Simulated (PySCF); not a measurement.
Gas-phase reaction: 2 (CH3)2NH ⇌ 2 NH2 + CH3 + C3H7 (i-propyl)

Energies from PySCF, thermal terms from the rigid-rotor harmonic-oscillator model, ideal gas at 1 bar. † marks an energy on the PBE0/def2-TZVP geometry and frequencies; other levels use their own. CCSD(T) freezes the core. 6-31G* has spherical d functions here. Open shells (unrestricted): NH2 (multiplicity 2), CH3 (multiplicity 2), C3H7 (i-propyl) (multiplicity 2); the rest are closed-shell singlets. B3LYP is the form with VWN-RPA correlation. CCSD(T) isn't extrapolated to the basis-set limit. The harmonic model lacks anharmonicity and excited electronic states, which grow with temperature; levels with a mode under 35 cm⁻¹ are left out. Internal rotation in (CH3)2NH, C3H7 (i-propyl) is treated as a harmonic vibration of one conformer, which makes the entropy rough.

ΔH° and ΔS° at 298 K: B3LYP/def2-TZVP† 595 kJ, 335 J/K; CCSD(T)/def2-SVP† 629 kJ, 335 J/K; HF/6-31G* 375 kJ, 336 J/K; HF/def2-TZVP† 355 kJ, 335 J/K; M06-2X/def2-TZVP† 662 kJ, 335 J/K.

Question: With the heat capacities included, give log10 K (1 bar) at 600, 1000, 1200, 1400, 1800 K from B3LYP/def2-TZVP†, CCSD(T)/def2-SVP†, HF/6-31G*, HF/def2-TZVP†, M06-2X/def2-TZVP†.

Answer: 
| T (K) | B3LYP/def2-TZVP† | CCSD(T)/def2-SVP† | HF/6-31G* | HF/def2-TZVP† | M06-2X/def2-TZVP† |
|---|---|---|---|---|---|
| 600 | -33.9 | -36.9 | -14.7 | -13.0 | -39.8 |
| 1000 | -12.9 | -14.7 | -1.2 | -0.4 | -16.4 |
| 1200 | -7.6 | -9.2 | 2.1 | 2.8 | -10.6 |
| 1400 | -3.9 | -5.2 | 4.5 | 5.0 | -6.5 |
| 1800 | 1.0 | -0.1 | 7.6 | 7.9 | -1.0 |
